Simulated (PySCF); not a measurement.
Gas-phase reaction: 2 CH3CF3 ⇌ 2 CF + C2H6 + 2 F2

Method: PySCF energies plus ideal-gas RRHO corrections (1 bar). † marks an energy on the PBE0/def2-TZVP geometry and frequencies. MP2 freezes the core. Open shells (unrestricted): CF (multiplicity 2, electronic degeneracy 4); the rest are closed-shell singlets. Spin-orbit splitting is ignored; it lowers the true energy and changes the entropy of CF. MP2 isn't extrapolated to the basis-set limit; its ΔH°(298 K) is 2009.8 kJ in def2-SVP and 1993.2 kJ in def2-TZVPP. The harmonic model lacks anharmonicity and excited electronic states, which grow with temperature; levels with a mode under 35 cm⁻¹ are left out. Internal rotation in CH3CF3, C2H6 is treated as a harmonic vibration of one conformer, which makes the entropy rough.

```json
[
 {"level": "HF/def2-TZVP†", "ΔE electronic, kJ": "1867", "ΔH°(298 K), kJ": "1833", "ΔS°(298 K), J/K": "485", "ΔG°(1000 K), kJ": "1349"},
 {"level": "M06-2X/def2-TZVP†", "ΔE electronic, kJ": "2009", "ΔH°(298 K), kJ": "1975", "ΔS°(298 K), J/K": "485", "ΔG°(1000 K), kJ": "1491"},
 {"level": "MP2/def2-SVP†", "ΔE electronic, kJ": "2044", "ΔH°(298 K), kJ": "2010", "ΔS°(298 K), J/K": "485", "ΔG°(1000 K), kJ": "1526"},
 {"level": "MP2/def2-TZVPP†", "ΔE electronic, kJ": "2028", "ΔH°(298 K), kJ": "1993", "ΔS°(298 K), J/K": "485", "ΔG°(1000 K), kJ": "1509"},
 {"level": "PBE0/def2-QZVP†", "ΔE electronic, kJ": "1978", "ΔH°(298 K), kJ": "1944", "ΔS°(298 K), J/K": "485", "ΔG°(1000 K), kJ": "1460"},
 {"level": "PBE0/def2-SVP†", "ΔE electronic, kJ": "2050", "ΔH°(298 K), kJ": "2016", "ΔS°(298 K), J/K": "485", "ΔG°(1000 K), kJ": "1532"}
]
```
ΔH° is lowest at HF/def2-TZVP† and highest at PBE0/def2-SVP†. No reference value is set beside these.
